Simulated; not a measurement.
Species: AlF, net charge 0, singlet state. SMILES: [F][Al]
Geometry: optimised at B3LYP-D3(BJ)/def2-TZVP.

Parts of the frozen-core correlation energy in cc-pV(D+d)Z (hartree). Frozen orbitals: 6; correlated occupied orbitals by spin: 5 and 5; virtual: 26 and 26. No spin-orbit coupling. No relativistic terms.

```json
[
 {"term": "reference (HF)", "value": "-341.42824"},
 {"term": "MP2 opposite-spin", "value": "-0.17629"},
 {"term": "MP2 same-spin", "value": "-0.05968"},
 {"term": "CCSD correlation", "value": "-0.24910"},
 {"term": "(T)", "value": "-0.00428"},
 {"term": "CCSDT minus CCSD(T)", "value": "-0.00033"},
 {"term": "CCSDT(Q) minus CCSD(T)", "value": "-0.00090"},
 {"term": "T1 diagnostic", "value": "0.017"},
 {"term": "largest doubles amplitude", "value": "0.113"}
]
```
